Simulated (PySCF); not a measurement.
Gas-phase reaction: 2 SiCl3F + SiF4 ⇌ 3 SiCl2 + 3 F2

Energies from PySCF, thermal terms from the rigid-rotor harmonic-oscillator model, ideal gas at 1 bar. † marks an energy on the PBE0/def2-TZVP geometry and frequencies. CCSD(T) freezes the core. All species are closed-shell singlets. B3LYP is the form with VWN-RPA correlation. CCSD(T) isn't extrapolated to the basis-set limit; its ΔH°(298 K) is 2707.2 kJ in def2-SVP and 2871.0 kJ in def2-TZVPP. The harmonic model lacks anharmonicity and excited electronic states, which grow with temperature; levels with a mode under 35 cm⁻¹ are left out.

ΔH° and ΔS° at 298 K: B3LYP/def2-TZVP† 2770 kJ, 505 J/K; CCSD(T)/def2-SVP† 2707 kJ, 505 J/K; HF/def2-TZVP† 3059 kJ, 505 J/K; M06-2X/def2-TZVP† 2932 kJ, 505 J/K; PBE/def2-TZVP† 2666 kJ, 505 J/K.

Q: With the heat capacities included, give log10 K (1 bar) at 500, 600, 1400, 1800, 2000 K from B3LYP/def2-TZVP†, CCSD(T)/def2-SVP†, HF/def2-TZVP†, M06-2X/def2-TZVP†, PBE/def2-TZVP†.

A: 
```tsv
T (K)	B3LYP/def2-TZVP†	CCSD(T)/def2-SVP†	HF/def2-TZVP†	M06-2X/def2-TZVP†	PBE/def2-TZVP†
500	-263.1	-256.5	-293.2	-280.0	-252.2
600	-214.9	-209.4	-240.0	-229.0	-205.9
1400	-77.8	-75.4	-88.6	-83.8	-73.9
1800	-55.1	-53.3	-63.5	-59.8	-52.1
2000	-47.2	-45.6	-54.8	-51.5	-44.5
```
